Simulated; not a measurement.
**Stack of 1T-TiSeTe under TiSi2As4, unshifted in a perpendicular field**

Aim: how the stack of 1T-TiSeTe under TiSi2As4, unshifted screens a field along its normal, and what the field does to its bands. A positive field points along +c.

Calculated with an electronic-structure code; plane-wave DFT, PBE-D3(BJ), built-in PAW.

Most raw output is cut from this account.

## 1. The starting structure

The cell holds 10 atoms: 1 Te, 2 Ti, 1 Se, 4 As and 2 Si. Cell: a = 3.638 Å, b = 3.637 Å, c = 62.379 Å, α = 90.0°, β = 90.0°, γ = 120.0°. Regions: layer 1: 1T-TiSeTe, 3 atoms (1 Te, 1 Ti and 1 Se); layer 2: TiSi2As4, 7 atoms (4 As, 2 Si and 1 Ti). Vacuum lies along c.

## 2. Relaxation

The starting cell is a guess, so the in-plane lattice and the atoms are relaxed first, with the slab cut off from its images along the normal.

The input, input.yaml:

```yaml
crystal:
  lattice:
    - [3.6375, 0.0, 0.0]
    - [-1.81875, 3.1501674063, 0.0]
    - [0.0, 0.0, 62.3790931955]
  atoms:
    - { symbol: Te, position: [0.6666666667, 0.3333333333, 0.3743241334] }
    - { symbol: Ti, position: [0.0, 0.0, 0.4048964336] }
    - { symbol: Se, position: [0.3333333333, 0.6666666667, 0.4309778853] }
    - { symbol: As, position: [0.0, 0.0, 0.4798724723] }
    - { symbol: Si, position: [0.3333333333, 0.6666666667, 0.4920876407] }
    - { symbol: As, position: [0.3333333333, 0.6666666667, 0.5278367977] }
    - { symbol: Ti, position: [0.0, 0.0, 0.5527741694] }
    - { symbol: As, position: [0.3333333333, 0.6666666667, 0.5777115412] }
    - { symbol: Si, position: [0.3333333333, 0.6666666667, 0.6134606982] }
    - { symbol: As, position: [0.0, 0.0, 0.6256758666] }
  periodic: [true, true, false]
kpoints:
  mp_grid: { grid: [12, 12, 1] }
hamiltonian:
  xc: pbe
  dispersion: d3bj
scf:
  occupations: { method: fermi_dirac, width: 0.05 }
  convergence: { dr2_threshold: 1.0e-09 }
relax:
  f_tol: 0.004
  max_steps: 90
  cell: {}
output:
  write_potential: true
  write_density: true
  volumetric_format: npy
```

Run with:

```sh
$ dft run input.yaml --threads 4 --pin off --max-ram 6144MiB --backend cpu --events-out ev --progress --plain --runs-dir out
```

It took 5.2 min on 4 threads of Arm Neoverse V1, shared host; peak memory 1.9 GiB.

Step by step:

```csv
step,energy less that of the first step (eV),largest force component (eV/Å),volume (Å³)
1,0.0000,3.1706,714.79
2,-1.3698,1.0073,710.22
3,-1.5155,0.2284,706.03
4,-1.5352,0.1307,711.95
5,-1.5379,0.0417,711.97
6,-1.5381,0.0140,711.68
7,-1.5381,0.0019,711.86
8*,-1.5380,0.0019,711.86
```

Relaxation steps marked * repeat the geometry before them on a plane-wave basis chosen anew for their cell, so energy and pressure can jump there.

Forces are held to the 6 operations that the run works with; a distortion that breaks them can't arise in this run.

```csv
cell as run,before,after,change
a (Å),3.638,3.630,-0.2 %
b (Å),3.637,3.630,-0.2 %
```

The atoms that moved most (Å, along periodic axes as changes of fractional coordinates times the final cell, across vacuum about the mean position):

```csv
atom,dx,dy,dz,length
As10,0.000,0.000,0.457,0.457
Se3,0.000,0.000,-0.320,0.320
As4,0.000,0.000,-0.318,0.318
As6,0.000,0.000,0.134,0.134
Si9,0.000,0.000,0.112,0.112
Ti2,0.000,0.000,-0.112,0.112
Ti7,0.000,0.000,0.067,0.067
Te1,0.000,0.000,-0.051,0.051
```

This step gave:

| Item | Value |
| --- | --- |
| energy at zero smearing | -38152.5040 eV |

The lattice constant a goes from 3.638 to 3.630 Å.

## 3. Single point, field 0, start network

A sawtooth potential applies the field, turning back in the middle of the vacuum. With the dipole correction the typed value is the field outside the slab. The induced dipole is small, so the SCF threshold is tight.

The cell differs from the one that the last finished run ended in (c 62.379 → 34.187 Å).

The input, input.yaml:

```yaml
crystal:
  lattice:
    - [3.6300490703, 0.0, 0.0]
    - [-1.8150245352, 3.1437147119, 0.0]
    - [0.0, 0.0, 34.1872243551]
  atoms:
    - { symbol: Te, position: [0.6666666667, 0.3333333333, 0.2632562359] }
    - { symbol: Ti, position: [0.0, 0.0, 0.3172659244] }
    - { symbol: Se, position: [0.3333333333, 0.6666666667, 0.3587770103] }
    - { symbol: As, position: [0.0, 0.0, 0.4480354198] }
    - { symbol: Si, position: [0.3333333333, 0.6666666667, 0.4804023221] }
    - { symbol: As, position: [0.3333333333, 0.6666666667, 0.5487690264] }
    - { symbol: Ti, position: [0.0, 0.0, 0.5923204189] }
    - { symbol: As, position: [0.3333333333, 0.6666666667, 0.6359734541] }
    - { symbol: Si, position: [0.3333333333, 0.6666666667, 0.7043562542] }
    - { symbol: As, position: [0.0, 0.0, 0.7367437641] }
kpoints:
  mp_grid: { grid: [18, 18, 1] }
  band_path:
    path: [[0, 0, 0], [0.5, 0, 0], [0.33333333, 0.33333333, 0], [0, 0, 0]]
    npoints: 16
hamiltonian:
  xc: pbe
  dispersion: d3bj
scf:
  occupations: { method: fermi_dirac, width: 0.02585 }
  convergence: { dr2_threshold: 1.0e-10 }
efield:
  axis: 3
  dipole_correction: true
  ramp_position: 0.97
  ramp_width: 0.06
  amplitude: 0
output:
  dos: { projected: true, e_range: [-6, 5] }
  bader: true
  write_potential: true
  write_density: true
  volumetric_format: npy
  elf: true
```

Wall time 99 s (4 threads); peak memory 1.8 GiB.

Numbers from this step:

```
energy at zero smearing        : -38152.5050 eV
work function, upper face      : 5.013 eV
work function, lower face      : 4.800 eV
dipole along the normal        : -0.01346 e·Å
step between the vacuum levels : 0.2134 eV
```

Running mean over a fixed 2.7 Å (it still follows the layers) of the planar mean; the ramp of the sawtooth is left out. Electron's electrostatic potential energy less the Fermi level against z:

```csv
z (Å),electron's electrostatic potential energy less the Fermi level (eV)
4,4.80
5,4.79
6,4.72
7,3.52
8,1.39
9,-1.62
10,-4.27
11,-5.70
12,-4.24
13,-0.222
14,0.804
15,-2.29
16,-5.03
17,-3.88
18,-1.31
19,-3.10
20,-5.05
21,-4.48
22,-1.47
23,-2.54
24,-4.34
25,-4.42
26,0.445
27,3.63
28,4.92
29,5.01
30,5.01
```

The density of states has structure finer than the step of the table below, so its rows give means over 0.2 eV, whole bins alone (the curve runs from -6 to 1.99 eV). Peaks (eV: height): -2.44: 13.5, -1.89: 14.8, -1.42: 17.2, -0.93: 18.4, -0.82: 14.3, 1.22: 19.5, 1.44: 18.2.

Table of density of states by energy, zero at the Fermi level; means over each step:

```csv
energy (eV),density of states (states/eV a cell)
-5.8,0.458
-5.6,0.498
-5.4,1.15
-5.2,2.01
-5.0,1.09
-4.8,2.57
-4.6,7.44
-4.4,4.68
-4.2,8.13
-4.0,7.15
-3.8,6.13
-3.6,4.20
-3.4,5.43
-3.2,5.18
-3.0,8.23
-2.8,7.53
-2.6,7.95
-2.4,10.3
-2.2,7.59
-2.0,9.98
-1.8,9.28
-1.6,5.88
-1.4,8.68
-1.2,6.23
-1.0,10.3
-0.8,9.92
-0.6,3.88
-0.4,2.56
-0.2,1.57
0.0,2.60
0.2,4.04
0.4,6.68
0.6,5.75
0.8,2.08
1.0,1.10
1.2,9.43
1.4,9.17
1.6,5.27
1.8,4.89
```

Projected DOS per atom over height of the atomic layer and energy from the Fermi level. Layers: Te Ti Se As Si As Ti As Si As from below.

Values in states/eV, 22 rows by 10 columns, each cell a mean:
```
0.05 0.22 0.04 0.52 0.60 0.22 3.08 0.24 0.62 0.53
0.67 4.42 0.37 0.17 0.25 0.09 0.85 0.08 0.19 0.13
0.82 4.09 0.37 0.02 0.03 0.01 0.05 0.00 0.00 0.00
0.16 1.23 0.13 0.06 0.05 0.04 1.22 0.04 0.05 0.06
0.21 2.42 0.28 0.08 0.11 0.10 2.43 0.10 0.10 0.08
0.14 1.00 0.14 0.05 0.04 0.13 0.84 0.13 0.03 0.04
0.22 0.34 0.06 0.06 0.01 0.44 0.63 0.46 0.01 0.06
0.70 0.52 0.23 0.67 0.14 1.41 1.63 1.35 0.14 0.59
0.96 0.48 0.36 0.83 0.23 1.21 1.38 1.24 0.21 0.77
1.36 0.46 0.71 0.84 0.37 0.67 0.72 0.70 0.34 0.93
1.62 0.55 0.81 1.03 0.47 0.68 0.58 0.73 0.51 1.31
1.28 1.11 1.28 0.83 0.48 0.77 0.49 0.78 0.47 0.89
0.70 1.23 1.78 0.78 0.65 0.84 0.47 0.87 0.69 0.86
1.03 0.82 1.60 0.61 0.46 0.68 0.42 0.55 0.47 0.65
0.57 0.45 0.86 0.61 0.50 0.52 0.33 0.48 0.47 0.59
0.59 0.32 0.58 0.42 0.38 0.64 0.40 0.64 0.39 0.44
1.23 0.56 1.45 0.53 0.45 0.63 0.39 0.76 0.61 0.55
0.98 0.60 1.60 0.58 0.53 0.53 0.21 0.48 0.46 0.40
0.34 0.33 0.63 0.50 0.53 0.41 0.11 0.35 0.42 0.35
0.22 0.19 0.27 0.11 0.08 0.05 0.01 0.07 0.08 0.09
0.01 0.01 0.04 0.19 0.14 0.09 0.02 0.11 0.17 0.19
0.00 0.00 0.00 0.09 0.08 0.03 0.01 0.04 0.10 0.10
```
Columns: height of the atomic layer (Å) from 9 to 25.2 (not evenly spaced); rows upwards: energy from the Fermi level (eV) from -5.96 to 1.96.

The electronic bands at the labelled points (eV, zero at the Fermi level):

```csv
point,band 59,band 60,band 61,band 62,band 63,band 64,band 65,band 66
Γ,0.07,0.07,0.36,0.36,0.60,0.95,0.95,1.05
halfway,-0.91,-0.68,-0.62,-0.56,0.22,0.38,1.29,1.38
M,-1.49,-1.13,-0.80,-0.26,-0.16,-0.02,1.20,1.48
halfway,-1.90,-1.82,-1.31,-0.92,0.45,0.57,1.25,1.36
K,-2.30,-2.13,-1.42,-0.76,0.88,1.01,1.14,1.15
halfway,-1.19,-0.99,-0.92,-0.81,0.39,0.51,1.08,1.55
Γ,0.07,0.07,0.36,0.36,0.60,0.95,0.95,1.05
```

Valence density in the ca plane at fractional y = 0.667, with atoms of Se and Si and As within 0.2 Å of it. It is the smooth field of the valence electrons, not physical close to the nuclei.

Ten steps, logarithmic in the rise over the least value, from '0' (0 e/Å³) to '9' (25 e/Å³), each cell a mean:
```
00000000000000000112221111111000000111111000
00000000000000000112221111100000000111111000
00000000000000000011211111111110000111111100
00000000000000000001111001123321000011121111
00000000000000000000000001246642100001111122
00000000000000000000000001269963100001110122
00000000000000000000000001258862100001111122
00000000000000000000000001234431000001221111
00000000000000000011111111112210000011111110
```
Columns run along c (16.0 Å, from fractional 0.06 to 0.52 of the cell), rows up along a (3.6 Å). Atoms in or near the plane, at fractional coordinates: Se at (0.36, 0.33), Si at (0.48, 0.33).

Electrostatic potential energy in the ca plane at fractional y = 0.667, with atoms of Se and Si and As within 0.2 Å of it. With pseudopotentials it is smooth inside the atoms' cores, unlike the true potential.

Values in eV, 5 rows by 16 columns, each cell a mean:
```
  8   8   4  -6   0  -3   4   7   7  -1   1   6   7   5  -2   2
  8   8   5  -2   2   0   0   5   7   2   0   3   4   1   0   1
  8   8   7   5   6   1 -12  -7   7   4 -15 -13  -6  -5   0  -5
  8   8   7   6   6   0 -10  -9   6   3 -19 -16  -6   1  -1  -5
  8   8   6   3   4   2  -7   0   7   4  -5  -3   0  -5   1  -1
```
Columns run along c (16.0 Å, from fractional 0.17 to 0.64 of the cell; values clipped at the 3rd and 97th percentile), rows up along a (3.6 Å). Atoms in or near the plane, at fractional coordinates: Se at (0.36, 0.33), Si at (0.48, 0.33), As at (0.55, 0.33), As at (0.64, 0.33).

ELF in the ca plane at fractional y = 0.667, with atoms of Se and Si and As within 0.2 Å of it. It is the smooth field of the valence electrons, not physical close to the nuclei.

Ten even steps from '0' (0.00) to '9' (0.88), each cell a mean:
```
00000000013577666752001343200267666642112344
00000000013677666752100121100367665532001232
00000000012467666752013566420146667764223566
00000000001234555531147888862023578876566778
00000000000011222211378767984001366546887545
00000000000000000011478524996100243346996323
00000000000000011111478646996101354336996424
00000000000012334321268888983012478766776667
00000000001356666642125788741135678875445678
```
Columns run along c (16.0 Å, from fractional 0.10 to 0.57 of the cell), rows up along a (3.6 Å). Atoms in or near the plane, at fractional coordinates: Se at (0.36, 0.33), Si at (0.48, 0.33), As at (0.55, 0.33).

The work function of the upper face is 5.01 eV.

## 4. Atoms held, field 0.1 V/Å

Changes to input.yaml since step 3:

```diff
@@ -32,6 +32,4 @@
   ramp_width: 0.06
-  amplitude: 0
+  amplitude: 0.1
 output:
-  dos: { projected: true, e_range: [-6, 5] }
-  bader: true
   write_potential: true
@@ -39,2 +37 @@
   volumetric_format: npy
-  elf: true
```

Elapsed: 81 s, on 4 threads; peak memory 1.7 GiB.

The dipole is 0.103 e·Å, 0.117 e·Å from its value without field.

## 5. Atoms held, field -0.1 V/Å

Changes to input.yaml since step 4:

```diff
@@ -32,3 +32,3 @@
   ramp_width: 0.06
-  amplitude: 0.1
+  amplitude: -0.1
 output:
```

It took 82 s on 4 threads; peak memory 1.7 GiB; 5.4 min of CPU time.

The dipole is -0.130 e·Å, -0.117 e·Å from its value without field.

## 6. Single point, field 0.2 V/Å

Changes to input.yaml since step 5:

```diff
@@ -32,3 +32,3 @@
   ramp_width: 0.06
-  amplitude: -0.1
+  amplitude: 0.2
 output:
```

The job ended after 81 s (4 threads; peak memory 1.7 GiB).

The dipole is 0.220 e·Å, 0.233 e·Å from its value without field.

## 7. Single point, field -0.2 V/Å

Changes to input.yaml since step 6:

```diff
@@ -32,3 +32,3 @@
   ramp_width: 0.06
-  amplitude: 0.2
+  amplitude: -0.2
 output:
```

Wall time 84 s (4 threads); peak memory 1.7 GiB; 5.5 min of CPU time.

The dipole is -0.247 e·Å, -0.233 e·Å from its value without field.

## 8. Single point, field 0.35 V/Å

Changes to input.yaml since step 7:

```diff
@@ -30,6 +30,8 @@
   dipole_correction: true
-  ramp_position: 0.97
-  ramp_width: 0.06
-  amplitude: -0.2
+  ramp_position: 0.9504
+  ramp_width: 0.0936
+  amplitude: 0.35
 output:
+  dos: { projected: true, e_range: [-6, 5] }
+  bader: true
   write_potential: true
@@ -37 +39,2 @@
   volumetric_format: npy
+  elf: true
```

Elapsed: 1.9 min, on 4 threads; peak memory 1.7 GiB.

The dipole is 0.395 e·Å, 0.408 e·Å from its value without field.

## 9. Response, atoms held

This step: plane-wave DFT, PBE-D3(BJ), built-in PAW; response to a field along the normal, atoms held.

The dipoles give the slope, and the difference of two potentials shows where the field is screened.

This step gave:

```
equivalent conductor thickness p/(ε₀AE) : 18.49 Å
distance between the outer atoms        : 16.19 Å
```

Dipole of the cell against applied field:

```csv
applied field (V/Å),dipole of the cell (e·Å)
-0.200,-0.247
-0.100,-0.130
0.000,-0.0135
0.100,0.103
0.200,0.220
0.350,0.395
```

Local field over the applied field, running mean. From the potentials at -0.1 and 0.1 V/Å; running mean over 2.5 Å. The local field over applied field by z:

```csv
z (Å),local field over applied field
5,0.991
6,0.940
7,0.727
8,0.388
9,0.101
10,0.0189
11,0.0118
12,0.0148
13,0.0143
14,0.0174
15,0.00934
16,0.00329
17,-0.00180
18,-0.00520
19,0.00220
20,0.00954
21,0.0197
22,0.0437
23,0.0804
24,0.0552
25,0.0849
26,0.353
27,0.703
28,0.933
29,0.991
```

Electrons, planar mean, per unit field. Induced electron density against z:

```csv
z (Å),induced electron density (e/Å³ per V/Å)
4.5,1.3e-5
5.0,3.9e-5
5.5,1.1e-4
6.0,3.0e-4
6.5,7.5e-4
7.0,0.00170
7.5,0.00304
8.0,0.00299
8.5,0.00104
9.0,7.6e-4
9.5,6.0e-4
10.0,-2.0e-4
10.5,-5.4e-4
11.0,3.1e-5
11.5,3.0e-4
12.0,1.5e-4
12.5,-5.4e-5
13.0,-2.3e-4
13.5,-1.1e-4
14.0,1.2e-4
14.5,1.9e-4
15.0,2.4e-5
15.5,2.8e-5
16.0,1.6e-5
16.5,-1.3e-4
17.0,1.0e-4
17.5,1.7e-4
18.0,-4.1e-5
18.5,-5.6e-5
19.0,4.0e-5
19.5,-3.3e-4
20.0,-2.7e-4
20.5,4.6e-4
21.0,4.0e-4
21.5,-5.4e-4
22.0,-6.7e-4
22.5,-3.3e-5
23.0,-5.0e-4
23.5,2.3e-4
24.0,0.00146
24.5,-2.6e-4
25.0,-7.2e-4
25.5,-9.2e-4
26.0,-0.00291
26.5,-0.00328
27.0,-0.00190
27.5,-8.3e-4
28.0,-3.3e-4
28.5,-1.2e-4
29.0,-4.2e-5
29.5,-1.4e-5
```

By hand: between -0.1 and 0.1 V/Å the dipole changes by 0.2333 e·Å, a slope of 1.166 e·Å²/V. A perfect conductor of thickness t has p = ε₀AEt, so t = 180.95 × 1.166 / 11.412 = 18.49 Å (e/ε₀ = 180.95 V·Å, A in Å²).

The induced dipole is that of a conductor 18.49 Å thick.

## 10. A changed input

This step: plane-wave DFT, PBE-D3(BJ), built-in PAW.

An input spoilt on purpose, to show how the run answers: it repeats the earlier run at 0.1 V/Å with scf.n_extra_bands to 0 and scf.occupations from method: fermi_dirac, width: 0.02585 to method: fermi_dirac, width: 0.3, and scf.max_iter set to 60.

Changes to input.yaml since step 8:

```diff
@@ -25,4 +25,6 @@
 scf:
-  occupations: { method: fermi_dirac, width: 0.02585 }
+  occupations: { method: fermi_dirac, width: 0.3 }
   convergence: { dr2_threshold: 1.0e-10 }
+  n_extra_bands: 0
+  max_iter: 60
 efield:
@@ -30,8 +32,6 @@
   dipole_correction: true
-  ramp_position: 0.9504
-  ramp_width: 0.0936
-  amplitude: 0.35
+  ramp_position: 0.97
+  ramp_width: 0.06
+  amplitude: 0.1
 output:
-  dos: { projected: true, e_range: [-6, 5] }
-  bader: true
   write_potential: true
@@ -39,2 +39 @@
   volumetric_format: npy
-  elf: true
```

Run time: 0.07 s. Hardware: 4 threads; peak memory 0.096 GiB.

The run ended with an error.

The program's message: “Error: inconsistent input (scf.n_extra_bands, scf.occupations.method): n_bands = 62 leaves no empty band above the 62 bands per channel that the deck's 124 electrons occupy, and the occupations search …”

The fault put into the input: too few bands.

## 11. A changed input

Another changed input: it repeats the earlier run at 0.1 V/Å with scf.eigensolver.kind to davidson and basis.precision to f64.

Changes to input.yaml since step 10:

```diff
@@ -25,6 +25,5 @@
 scf:
-  occupations: { method: fermi_dirac, width: 0.3 }
+  occupations: { method: fermi_dirac, width: 0.02585 }
   convergence: { dr2_threshold: 1.0e-10 }
-  n_extra_bands: 0
-  max_iter: 60
+  eigensolver: { kind: davidson }
 efield:
@@ -39 +38,3 @@
   volumetric_format: npy
+basis:
+  precision: f64
```

Run time: 2 min. Hardware: 4 threads; peak memory 1.5 GiB.

Numbers from this step:

```yaml
energy_at_zero_smearing: -38152.5095 eV
dipole_along_the_normal: 0.1032 e·Å
```

The electronic bands at the labelled points (eV, zero at the Fermi level):

```csv
point,band 59,band 60,band 61,band 62,band 63,band 64,band 65,band 66
Γ,0.07,0.07,0.36,0.36,0.60,0.94,0.94,1.05
halfway,-0.90,-0.68,-0.61,-0.56,0.21,0.38,1.28,1.38
M,-1.48,-1.12,-0.81,-0.25,-0.16,-0.02,1.20,1.48
halfway,-1.89,-1.82,-1.31,-0.91,0.45,0.56,1.25,1.35
K,-2.30,-2.14,-1.40,-0.75,0.88,1.01,1.14,1.14
halfway,-1.19,-0.99,-0.92,-0.80,0.39,0.51,1.07,1.55
Γ,0.07,0.07,0.36,0.36,0.60,0.94,0.94,1.05
```

```csv
quantity,this run,earlier run,difference
dipole along the normal (e·Å),0.1032,0.1032,-6.8e-6
```

The dipole moves by under 0.5 % or 5e-5 e·Å.

Of the bands kept, 6 cross the Fermi level on this path.

## 12. Summary of results

```json
{
  "gap without field": "none",
  "work function, upper face": "5.01 eV",
  "step between the vacuum levels": "0.213 eV",
  "equivalent conductor thickness, atoms held": "18.5 Å"
}
```

What this shows: The induced dipole equals that of a perfect conductor 18.49 Å thick, while the outer atoms lie 16.19 Å apart. The two faces differ: the vacuum level above lies 0.21 eV higher than the one below. There is no gap over 0.03 eV, with or without the field. The main runs have no spin polarisation; a magnetic state could lie lower and would change these results. Spin-orbit coupling is left out, which matters for the bands of elements this heavy. The outer anions sit over the metal atoms, one of several polytypes of such layers and not the lowest for every compound.

[Logs are printed without paths, hosts, clocks, repeated set-up lines and the standing remarks that a program may print on its own settings, such as how far it seeks lower states.]

[Hosts, paths, dates, database ids (printed as entryN), source tags and the programs' standing remarks are cut or masked in the printed files.]

[Maps of the electrostatic potential energy from the program leave out the sawtooth potential of an applied field or a dipole correction, so their vacuum need not be flat; planar profiles and work functions include it.]

[The density of states shown here was stored with 400 of the rows of the run's finer table, so its peaks can read low, often by over a quarter, or be missed, and its means over a window can be off by a tenth or more.]
